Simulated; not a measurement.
A self-consistent single point of AlP (P6_3mc, 4 atoms in the cell) with the unnamed code.

Computed with HSE06, default PAW files made with PBE (plane waves; the unnamed code).

```
AlP
1.0
    3.86348     0.00000     0.00000
   -1.93174     3.34587     0.00000
    0.00000     0.00000     6.34144
Al P
2 2
Direct
  0.33333   0.66667   0.00007
  0.66667   0.33333   0.50007
  0.33333   0.66667   0.37493
  0.66667   0.33333   0.87493
```

Reference input (self-consistent single point, DFT, HSE06, plane waves, default PAW files made with PBE): basis.ecutwfc = 420 eV; kpoints.mp_grid.grid = 8 8 4; hamiltonian.xc = hse06; hamiltonian.pseudopotentials = {kind: paw} (the program's default PAW files); scf.occupations.method = gaussian; scf.occupations.width = 0.05 eV. This run's input differs from it in these lines:

Input for the unnamed code:
```diff
@@ -11,3 +11,3 @@
 basis:
-  ecutwfc: 420.0
+  ecutwfc: 250.0
 kpoints:
```

Output, abridged:

```
   [... inner SCF lines left out ...]
SCF 1 stopped early in 3 iterations: F = -2588.335993 eV  dr2 = 1.98e-5
Functional: x = pbe(κ = 0.804, μ = 0.2195149727645171) + 0.25 (exact − pbe) at short range (hse, ω = 0.20786987370883472 Å⁻¹), c = pbe(β = 0.06672455060314922); HSE06 as pw.x's `hse` composes it (authors' and Libxc's form: `xc: wpbeh`)
Exchange kernel: α = 0.2500, screened, ω = 0.2079 Å⁻¹, Wigner–Seitz truncation, v(0) = 1046.9089 eV·Å³, q-mesh 8×8×4, nearest image of the exchange supercell L = 25.37 Å, pair-density grid 15×15×24, without the augmentation charges, whose exchange [...]
SCF 2 stopped early in 6 iterations: F = -2590.356431 eV  dr2 = 2.50e-7
hybrid outer 1: dexx = +5.514e-3 eV, tail = 6.53e-6 eV
Exchange kernel: α = 0.2500, screened, ω = 0.2079 Å⁻¹, Wigner–Seitz truncation, v(0) = 1046.9089 eV·Å³, q-mesh 8×8×4, nearest image of the exchange supercell L = 25.37 Å, pair-density grid 15×15×24, without the augmentation charges, whose exchange [...]
SCF 3 converged in 4 iterations: F = -2590.356445 eV  dr2 = 3.58e-10
hybrid outer 2: dexx = +1.750e-7 eV, tail = 3.27e-9 eV, Δε = 2.15e-3 eV (about 4.96e-5 eV left of the loop's levels), ΔF = 2.54e-4 eV/Å (tail 7.34e-5)
hybrid SCF converged: 2 outer / 10 inner (+3 warm-up), last move |dexx| = 1.75e-7 eV, tail = 3.27e-9 eV
Stability not checked (fock_operator)
Free energy (F): -2590.356445 eV
Frozen-core exchange: fock
Internal energy: -2590.356445 eV  (E = F + TS)
E sigma→0 (E₀):  -2590.356445 eV
Fermi energy:    5.969558 eV
--- Forces (eV/Å), atoms counted from 1 ---
  atom   1  Al     0.00000000     0.00000000    -0.00356881
  atom   2  Al     0.00000000     0.00000000    -0.00356881
  atom   3  P     -0.00000000     0.00000000     0.00359383
  atom   4  P      0.00000000     0.00000000     0.00359383
--- Stress (GPa, compression-positive) ---
        0.275298       0.000000      -0.000000
        0.000000       0.275298       0.000000
       -0.000000       0.000000       0.243691
  P = ⅓ Tr σ = 0.2648 GPa (2.648 kbar)
  The stress holds the Pulay correction. Without it, at fixed plane waves, as pw.x and ABINIT print it: P = -3.6337 GPa
```

The run converged, with 13 iterations in all over 3 SCF loops. Against the reference run the free energy goes up by 130 meV/atom, the pressure goes from 0.15 to 0.26 GPa, the largest force moves little (0.003 to 0.004 eV/Å) and the gap on the mesh goes from 2.662 to 2.672 eV.

The starting cell comes from a database of computed structures (which also holds hypothetical and non-ambient phases and stackings), without a prior relaxation at this level. The unnamed code's pressure includes its estimate of the finite-basis (Pulay) stress. Without the estimate this run gives -3.63 GPa. The cutoff lies below the one recommended for these files.
